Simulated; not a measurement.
This concerns the energy of one form of Cu over another. The value is E(A) − E(B), in meV per atom.

A: Cu (hcp, P6₃/mmc), 2 atoms in the cell; this is a structure built by hand that this text hasn't matched to a measured one; spin state with PBE: run without spin, k-point mesh 30×30×14 on the run's own vectors.
```
Cu
1.0
    2.56288     0.00000     0.00000
   -1.28144     2.21952     0.00000
    0.00000     0.00000     4.20973
Cu
2
Direct
  0.33333   0.66667   0.75000
  0.66667   0.33333   0.25000
```

B: Cu (fcc, Fm-3m), 1 atom in the cell, strained: lattice held at the given values; spin state with PBE: run without spin, k-point mesh 22×22×22 on the run's own vectors.
```
Cu
1.0
    2.55619     0.00000     0.00000
    1.27810     2.21373     0.00000
    1.27810     0.73791     2.08712
Cu
1
Direct
  0.00000   0.00000   0.00000
```

Computed with an electronic-structure code (plane waves, PAW), the program's default PAW set, cutoff 420 eV, 500 eV for r2SCAN. The structures are at rest with PBE, within the held lattices; other levels are single points on them. Neutral cells; Fermi-Dirac smearing of at most 0.10 eV in the solids, energies taken to zero width. The lattices are those relaxed with PBE or held as stated, so at other levels the solids can be strained, which adds to the spread. A dispersion term (D3(BJ), or D4 for r2SCAN) was computed beside these levels and is taken off wherever the name lacks it. The PAW files were made for PBE and serve at the other functionals too. Space groups of crystals are read within 0.01 Å. No zero-point or thermal terms.

Task: What is the computed value (PBE)?

Result: 8 meV/atom for A less B, so Cu (fcc, Fm-3m) (B) lies lower.

Task: How does the value move with the functional?

Result: 
| Method | value (meV/atom) | less PBE |
|---|---|---|
| r2SCAN | 15 | 7 |

The levels shown span 7 meV/atom, from PBE (8) to r2SCAN (15).

The program is a first-principles code.
